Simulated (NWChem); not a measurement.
System meant: C$_{2}$H$_{5}$BFNO; SMILES C/N=C/B(O)F

The following NWChem deck was run.

```
start job
memory heap 200 mb stack 700 mb global 900 mb
geometry units angstroms noautoz
  C      0.063261     2.695787    -0.001057
  N     -0.377445     1.333417    -0.003768
  C      0.489785     0.402461     0.004770
  B      0.040425    -1.103337     0.000501
  O      0.981498    -2.069282    -0.001399
  F     -1.247287    -1.438098    -0.001200
  H     -0.367171     3.212874     0.872660
  H      1.165189     2.819634     0.011332
  H     -0.346750     3.209543    -0.886512
  H      1.578413     0.636558     0.014645
  H      0.603759    -2.956614    -0.004263
end
basis spherical
  * library def2-svp
end
dft
  xc b3lyp
  iterations 4
  mulliken
end
task dft energy
```

End of the output:

```
    Atom       Charge   Shell Charges
 -----------   ------   -------------------------------------------------------
    1 C    6     6.00   1.96  0.58  0.30  1.88  1.18  0.10
    2 N    7     7.06   1.97  0.80  0.46  2.21  1.55  0.06
    3 C    6     6.02   1.97  0.62  0.32  1.86  1.14  0.11
    4 B    5     5.19   1.96  0.50  0.21  1.41  0.62  0.49
    5 O    8     7.96   1.97  0.84  0.55  2.71  1.86  0.02
    6 F    9     8.96   1.98  0.98  0.70  3.22  2.08  0.01
    7 H    1     0.97   0.64  0.26  0.06
    8 H    1     1.00   0.65  0.29  0.06
    9 H    1     0.97   0.64  0.26  0.06
   10 H    1     0.99   0.64  0.29  0.07
   11 H    1     0.89   0.55  0.17  0.18

 center of mass
 --------------
 x =  -0.08251798 y =  -0.19913287 z =  -0.00008799

 moments of inertia (a.u.)
 ------------------
         977.597372630748          -0.000000000000          -0.000000000000
          -0.000000000000         199.314518757933          -0.000000000000
          -0.000000000000          -0.000000000000        1165.767750660420

     Multipole analysis of the density
     ---------------------------------

     L   x y z        total         alpha         beta         nuclear
     -   - - -        -----         -----         ----         -------
     0   0 0 0      0.000000    -23.000000    -23.000000     46.000000

     1   1 0 0      0.520239      0.260119      0.260119      0.000000
     1   0 1 0     -0.163319     -0.081659     -0.081659     -0.000000
     1   0 0 1      0.001858      0.000929      0.000929     -0.000000

     2   2 0 0    -29.058939    -65.650209    -65.650209    102.241480
     2   1 1 0      0.568837      1.089977      1.089977     -1.611117
     2   1 0 1     -0.003981     -0.018773     -0.018773      0.033566
     2   0 2 0    -18.054684   -283.484626   -283.484626    548.914568
     2   0 1 1      0.011170     -0.009205     -0.009205      0.029580
     2   0 0 2    -24.997468    -15.262718    -15.262718      5.527968

 ------------------------------------------------------------------------
 dft energy failed                                                                                  0
 ------------------------------------------------------------------------
 ------------------------------------------------------------------------
  current input line :
    24: task dft energy
 ------------------------------------------------------------------------
 ------------------------------------------------------------------------
 This type of error is most commonly associated with calculations not reaching convergence criteria
 ------------------------------------------------------------------------
 For more information see the NWChem manual at https://nwchemgit.github.io

0:dft energy failed:Received an Error in Communication
```

Task: Find the fault in this run and fix the input.

Result: The run did not converge; its last values are not results. Cause: the SCF was allowed too few iterations. This input runs:
```
start job
memory heap 200 mb stack 700 mb global 900 mb
geometry units angstroms noautoz
  C      0.063261     2.695787    -0.001057
  N     -0.377445     1.333417    -0.003768
  C      0.489785     0.402461     0.004770
  B      0.040425    -1.103337     0.000501
  O      0.981498    -2.069282    -0.001399
  F     -1.247287    -1.438098    -0.001200
  H     -0.367171     3.212874     0.872660
  H      1.165189     2.819634     0.011332
  H     -0.346750     3.209543    -0.886512
  H      1.578413     0.636558     0.014645
  H      0.603759    -2.956614    -0.004263
end
basis spherical
  C library def2-svp
  N library def2-svp
  B library def2-svp
  O library def2-svp
  F library def2-svp
  H library def2-svp
end
dft
  xc b3lyp
  iterations 150
  mulliken
end
task dft energy
```
It converges to -333.74008 Ha (B3LYP/def2-SVP).
